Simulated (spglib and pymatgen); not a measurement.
# Zr₂CuSi₄ structure problem

Zr2CuSi4: orthorhombic, a = 3.7076 Å, b = 33.0457 Å, c = 3.6827 Å, α = 90.00°, β = 90.00°, γ = 90.00°.

Problem. Give the spacings of the planes (2 -1 -1) and (131) and the angle between them.

Solution. d(2 -1 -1) = 1.654 Å, d(131) = 2.542 Å, angle between normals 73.1°; both lie in the zone [2 -3 7].

Problem. Compute d for (-1 1 0) and (313) and their interplanar angle.

Solution. d(-1 1 0) = 3.684 Å, d(313) = 0.871 Å, angle between normals 134.2°; both lie in the zone [3 3 -4].

Problem. Give the spacings of the planes (101) and (011) and the angle between them.

Solution. d(101) = 2.613 Å, d(011) = 3.660 Å, angle between normals 45.2°; both lie in the zone [-1 -1 1].

Structure: Materials Project mp-1104732, relaxed with DFT. Worked out with spglib and pymatgen to 0.01 Å.
